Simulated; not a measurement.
Related cells compared by their Bader charge of Sn.

Cell A: a supercell of 72 sites of AlN (wurtzite, P6₃mc) with Sn on an Al site (4 N at 2.13–2.22 Å); an odd number of electrons; spin state with PBE: net moment 0.9 μB a cell, k-point mesh 3×3×2.
```xyz
72
Lattice="9.3906 0.0000 0.0000 -4.6953 8.1325 0.0000 0.0000 0.0000 10.0361" Properties=species:S:1:pos:R:3 pbc="T T T"
Al     1.5651     0.8989     2.5018
Al    -0.0171     1.7834     5.0107
N      1.5651     0.9050     4.4212
N      0.0023     1.7813     1.8953
Al     1.5651     0.9052     7.5168
Al    -0.0037     1.7850    10.0366
N      1.5651     0.9004     9.4251
N     -0.0015     1.8152     6.9286
Al    -0.0271     3.5988     2.4250
Al    -1.5943     4.5152     5.0107
N     -0.1583     3.5230     4.3116
N     -1.5864     4.5331     1.8953
Al    -0.0336     3.5950     7.6065
Al    -1.5862     4.5260    10.0366
N     -0.0317     3.5962     9.5015
N     -1.5589     4.5128     6.9286
Al    -1.5692     6.3277     2.5018
Al    -3.1302     7.2289     5.0098
N     -1.5639     6.3246     4.4212
N     -3.1302     7.2289     1.9078
Al    -1.5637     6.3245     7.5168
Al    -3.1302     7.2289    10.0277
N     -1.5679     6.3269     9.4251
N     -3.1302     7.2289     6.9201
Al     4.6945     0.9032     2.5094
Al     3.1473     1.7834     5.0107
N      4.6966     0.9044     4.4205
N      3.1279     1.7813     1.8953
Al     4.6984     0.9054     7.5178
Al     3.1339     1.7850    10.0366
N      4.6981     0.9052     9.4249
N      3.1317     1.8152     6.9286
Al     3.1573     3.5988     2.4250
Sn     1.5651     4.5181     5.0575
N      3.2885     3.5230     4.3116
N      1.5651     4.5181     1.9067
Al     3.1638     3.5950     7.6065
Al     1.5651     4.5181     9.9997
N      3.1619     3.5962     9.5015
N      1.5651     4.5181     7.2743
Al     1.5651     6.3566     2.4250
Al    -0.0121     7.2557     5.0107
N      1.5651     6.5081     4.3116
N     -0.0236     7.2399     1.8953
Al     1.5651     6.3641     7.6065
Al    -0.0174     7.2432    10.0366
N      1.5651     6.3619     9.5015
N      0.0077     7.2262     6.9286
Al     7.8263     0.9032     2.5094
Al     6.2604     1.8072     5.0070
N      7.8242     0.9044     4.4205
N      6.2604     1.8072     1.9103
Al     7.8224     0.9054     7.5178
Al     6.2604     1.8072    10.0297
N      7.8228     0.9052     9.4249
N      6.2604     1.8072     6.9210
Al     6.2604     3.6154     2.5094
Al     4.7245     4.5152     5.0107
N      6.2604     3.6130     4.4205
N      4.7166     4.5331     1.8953
Al     6.2604     3.6109     7.5178
Al     4.7164     4.5260    10.0366
N      6.2604     3.6113     9.4249
N      4.6891     4.5128     6.9286
Al     4.6994     6.3277     2.5018
Al     3.1423     7.2557     5.0107
N      4.6942     6.3246     4.4212
N      3.1539     7.2399     1.8953
Al     4.6939     6.3245     7.5168
Al     3.1476     7.2432    10.0366
N      4.6981     6.3269     9.4251
N      3.1226     7.2262     6.9286
```

Cell B: a supercell of 72 sites of AlN (wurtzite, P6₃mc) with Sn on a N site (4 Al at 2.38–2.39 Å); partly filled levels (a metallic host or states in the gap) with PBE; an odd number of electrons; spin state with PBE: net moment 0.8 μB a cell, k-point mesh 3×3×2.
```
CELL_PARAMETERS angstrom
      9.39063     0.00000     0.00000
     -4.69532     8.13253     0.00000
      0.00000     0.00000    10.03608
ATOMIC_POSITIONS crystal
  Al 0.22614 0.11276 0.24914
  Al 0.11213 0.22273 0.49946
  N  0.21650 0.10405 0.44159
  N  0.11180 0.22257 0.19385
  Al 0.21483 0.10722 0.75395
  Al 0.10936 0.22135 0.00344
  N  0.21483 0.10775 0.94025
  N  0.11053 0.22193 0.69024
  Al 0.22614 0.44672 0.24914
  Al 0.11157 0.55648 0.50002
  N  0.21650 0.44578 0.44159
  N  0.11109 0.55551 0.19293
  Al 0.21483 0.44094 0.75395
  Al 0.11103 0.55539 0.00395
  N  0.21483 0.44041 0.94025
  N  0.11172 0.55678 0.69037
  Al 0.22222 0.77778 0.25023
  Al 0.11157 0.88843 0.50002
  N  0.22222 0.77778 0.44193
  N  0.11109 0.88891 0.19293
  Al 0.22222 0.77778 0.75228
  Al 0.11103 0.88897 0.00395
  N  0.22222 0.77778 0.94254
  N  0.11172 0.88828 0.69037
  Al 0.55328 0.11276 0.24914
  Al 0.42439 0.18211 0.52074
  N  0.55422 0.10405 0.44159
  N  0.43803 0.20940 0.17087
  Al 0.55906 0.10722 0.75395
  Al 0.43905 0.21143 0.98473
  N  0.55959 0.10775 0.94025
  N  0.43943 0.21220 0.70701
  Al 0.55556 0.44444 0.17803
  Al 0.42439 0.57561 0.52074
  Sn 0.55556 0.44444 0.41664
  N  0.43803 0.56197 0.17087
  Al 0.55556 0.44444 0.74099
  Al 0.43905 0.56095 0.98473
  N  0.55556 0.44444 0.94418
  N  0.43943 0.56057 0.70701
  Al 0.55328 0.77386 0.24914
  Al 0.44352 0.88843 0.50002
  N  0.55422 0.78350 0.44159
  N  0.44449 0.88891 0.19293
  Al 0.55906 0.78517 0.75395
  Al 0.44461 0.88897 0.00395
  N  0.55959 0.78517 0.94025
  N  0.44322 0.88828 0.69037
  Al 0.88889 0.11111 0.25299
  Al 0.77727 0.22273 0.49946
  N  0.88889 0.11111 0.44246
  N  0.77743 0.22257 0.19385
  Al 0.88889 0.11111 0.75076
  Al 0.77865 0.22135 0.00344
  N  0.88889 0.11111 0.94218
  N  0.77807 0.22193 0.69024
  Al 0.88724 0.44672 0.24914
  Al 0.81789 0.57561 0.52074
  N  0.89595 0.44578 0.44159
  N  0.79060 0.56197 0.17087
  Al 0.89278 0.44094 0.75395
  Al 0.78857 0.56095 0.98473
  N  0.89225 0.44041 0.94025
  N  0.78780 0.56057 0.70701
  Al 0.88724 0.77386 0.24914
  Al 0.77727 0.88787 0.49946
  N  0.89595 0.78350 0.44159
  N  0.77743 0.88820 0.19385
  Al 0.89278 0.78517 0.75395
  Al 0.77865 0.89064 0.00344
  N  0.89225 0.78517 0.94025
  N  0.77807 0.88947 0.69024
```

Cell C: a supercell of 72 sites of AlN (wurtzite, P6₃mc) with Sn off the lattice sites (3 N at 2.14 Å and 6 Al at 2.36–2.49 Å); spin state with PBE: run without spin, k-point mesh 3×3×2.
```xyz
73
Lattice="9.3906 0.0000 0.0000 -4.6953 8.1325 0.0000 0.0000 0.0000 10.0361" Properties=species:S:1:pos:R:3 pbc="T T T"
Al     1.5651     0.8826     2.5122
Al    -0.0262     1.7921     4.9374
N      1.5651     0.8912     4.3986
N     -0.0450     1.7813     2.0206
Al     1.5651     0.8379     7.3361
Al    -0.1724     1.7077    10.2238
N      1.5651     0.6007     9.3195
N     -0.0722     1.7656     6.7961
Al    -0.0182     3.6250     2.5122
Al    -1.5862     4.5303     4.9592
N     -0.0108     3.6207     4.3986
N     -1.5788     4.5260     1.9190
Al    -0.0569     3.6473     7.3361
Al    -1.6594     4.5725    10.0543
N     -0.2623     3.7659     9.3195
N     -1.6141     4.5464     6.8352
Al    -1.5541     6.3317     2.5008
Al    -3.1302     7.2045     4.9592
N     -1.5477     6.3353     4.3852
N     -3.1302     7.2131     1.9190
Al    -1.5776     6.3181     7.5044
Al    -3.1302     7.1200    10.0543
N     -1.5656     6.3250     9.4278
N     -3.1302     7.1723     6.8352
Al     4.7477     0.8734     2.5447
Al     3.1564     1.7921     4.9374
N      4.7331     0.8818     4.4118
N      3.1752     1.7813     2.0206
Al     4.6943     0.9042     7.4985
Al     3.3026     1.7077    10.2238
N      4.7347     0.8809     9.4263
N      3.2024     1.7656     6.7961
Al     3.1484     3.6250     2.5122
Al     1.5651     4.5483     4.9374
N      3.1410     3.6207     4.3986
N      1.5651     4.5700     2.0206
Al     3.1871     3.6473     7.3361
Al     1.5651     4.7171    10.2238
N      3.3925     3.7659     9.3195
N      1.5651     4.6014     6.7961
Al     1.5651     6.3857     2.5447
Al    -0.0001     7.2289     5.0350
N      1.5651     6.3689     4.4118
N      0.0014     7.2297     1.8845
Al     1.5651     6.3242     7.4985
Al    -0.0114     7.2223    10.0078
N      1.5651     6.3708     9.4263
N     -0.0055     7.2257     6.9413
Al     7.7732     0.8734     2.5447
Al     6.2604     1.8073     5.0350
N      7.7878     0.8818     4.4118
N      6.2604     1.8056     1.8845
Al     7.8265     0.9042     7.4985
Al     6.2604     1.8204    10.0078
N      7.7861     0.8809     9.4263
N      6.2604     1.8136     6.9413
Al     6.2604     3.6018     2.5008
Al     4.7165     4.5303     4.9592
N      6.2604     3.5944     4.3852
N      4.7090     4.5260     1.9190
Al     6.2604     3.6289     7.5044
Al     4.7897     4.5725    10.0543
N      6.2604     3.6150     9.4278
N      4.7443     4.5464     6.8352
Al     4.6843     6.3317     2.5008
Al     3.1303     7.2289     5.0350
N      4.6779     6.3353     4.3852
N      3.1288     7.2297     1.8845
Al     4.7078     6.3181     7.5044
Al     3.1416     7.2223    10.0078
N      4.6958     6.3250     9.4278
N      3.1358     7.2257     6.9413
Sn     1.5651     2.7108     8.9800
```

All numbers come from an electronic-structure code, plane waves with PAW, the program's default PAW set, cutoff 420 eV. The structures are at rest with PBE, within the held lattices. Neutral cells; Fermi-Dirac smearing of at most 0.05 eV in the solids, energies taken to zero width. Larger cells are relaxed from a start prepared with the learned potential CHGNet, on a coarser mesh till forces fall under 0.03 eV/Å, which some starts already meet. No structure search was made; lower ones may exist. The runs are scalar-relativistic, without spin-orbit coupling. No search over spin orders was made beyond those shown. No correction for cell size. A dispersion term ran beside these levels; it doesn't touch the electrons. Electrons of density maxima off the nuclei are shared among the atoms. Mean over the atoms, with the range where they differ; positive means electrons lost.

### Question
Give the Bader charge of Sn (e) at the level PBE, cell by cell.

### Answer
```
system    PBE
------  -----
A        1.49
B       -1.96
C       -0.46
```

With PBE the value is lowest for B and highest for A.
